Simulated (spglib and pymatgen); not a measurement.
# Zr$_{9}$Re$_{4}$B in P6₃/mmc

Space group P6₃/mmc (No. 194); a = b = 8.490 Å, c = 8.719 Å, α = β = 90.00°, γ = 120.00°

```csv
atom,site,symmetry,x,y,z
Zr,12k,.m.,0.2016,0.4032,0.0537
Zr,6h,mm2,0.5389,0.0778,0.2500
Re,6h,mm2,0.2152,0.1076,0.2500
Re,2a,-3m.,0.0000,0.0000,0.0000
B,2c,-6m2,0.3333,0.6667,0.2500
```

Q: List all atoms of the conventional cell.

A: 28 atoms, in fractional coordinates:

| atom | x | y | z |
|---|---|---|---|
| Zr | 0.2016 | 0.4032 | 0.0537 |
| Zr | 0.2016 | 0.4032 | 0.4463 |
| Zr | 0.2016 | 0.7984 | 0.0537 |
| Zr | 0.2016 | 0.7984 | 0.4463 |
| Zr | 0.4032 | 0.2016 | 0.5537 |
| Zr | 0.4032 | 0.2016 | 0.9463 |
| Zr | 0.5968 | 0.7984 | 0.0537 |
| Zr | 0.5968 | 0.7984 | 0.4463 |
| Zr | 0.7984 | 0.2016 | 0.5537 |
| Zr | 0.7984 | 0.2016 | 0.9463 |
| Zr | 0.7984 | 0.5968 | 0.5537 |
| Zr | 0.7984 | 0.5968 | 0.9463 |
| Zr | 0.0778 | 0.5389 | 0.7500 |
| Zr | 0.4611 | 0.5389 | 0.7500 |
| Zr | 0.4611 | 0.9222 | 0.7500 |
| Zr | 0.5389 | 0.0778 | 0.2500 |
| Zr | 0.5389 | 0.4611 | 0.2500 |
| Zr | 0.9222 | 0.4611 | 0.2500 |
| Re | 0.1076 | 0.2152 | 0.7500 |
| Re | 0.1076 | 0.8924 | 0.7500 |
| Re | 0.2152 | 0.1076 | 0.2500 |
| Re | 0.7848 | 0.8924 | 0.7500 |
| Re | 0.8924 | 0.1076 | 0.2500 |
| Re | 0.8924 | 0.7848 | 0.2500 |
| Re | 0.0000 | 0.0000 | 0.0000 |
| Re | 0.0000 | 0.0000 | 0.5000 |
| B | 0.3333 | 0.6667 | 0.2500 |
| B | 0.6667 | 0.3333 | 0.7500 |

Structure: Materials Project mp-1193442, relaxed with DFT. By spglib and pymatgen, symprec 0.01 Å.
